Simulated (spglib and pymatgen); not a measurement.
## Nd(CoB)2 in I4/mmm

Space group I4/mmm (No. 139); a = 3.5668 Å, b = 3.5668 Å, c = 9.9318 Å, α = 90.00°, β = 90.00°, γ = 90.00°

```csv
atom,site,symmetry,x,y,z
Nd,2a,4/mmm,0.0000,0.0000,0.0000
Co,4d,-4m2,0.0000,0.5000,0.2500
B,4e,4mm,0.0000,0.0000,0.3356
```

How many optical modes are there at Γ, of which symmetry, and which show in IR and Raman spectra?

Point group 4/mmm, 5 atoms in the primitive cell, 15 modes. Γ = A1g + B1g + 2Eg + 3A2u + 3Eu. Acoustic: A2u + Eu. IR active: 2A2u + 2Eu. Raman active: A1g + B1g + 2Eg. Silent: none. (Labels as in phonopy's character tables, standard setting.)

The structure is the DFT-relaxed one (GGA, GGA+U or r2SCAN) of Materials Project entry mp-5553. (spglib and pymatgen; tolerance 0.01 Å.)
